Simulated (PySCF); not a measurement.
FSi, SMILES F[Si] (connectivity only; charge and spin as stated), neutral, multiplicity 2. Atoms are numbered in the order given.

```xyz
2

Si     0.0000     0.0000    -0.6306
F      0.0000     0.0000     0.9810
```
Charge 0, spin multiplicity 2.

The structure is a stationary point at PBE0-D3(BJ)/def2-TZVPD.

The numbers are results of PySCF with B3LYP/pcH-1, not measurements.

Unrestricted Kohn–Sham, ⟨S²⟩ = 0.753. Hyperfine tensors hold the contact and dipolar terms, without spin-orbit corrections.

Problem. Estimate the hyperfine couplings. (An estimate is asked for; the answer gives what the named calculation found.)

Solution. 
```
nucleus     A(iso) (MHz)  A(iso) (G)  dipolar principal values (MHz)
----------  ------------  ----------  ------------------------------
29Si no. 1         -15.0        -5.4            -210.3, 102.5, 107.8
19F no. 2           96.1        34.3           -166.3, -143.1, 309.4
```
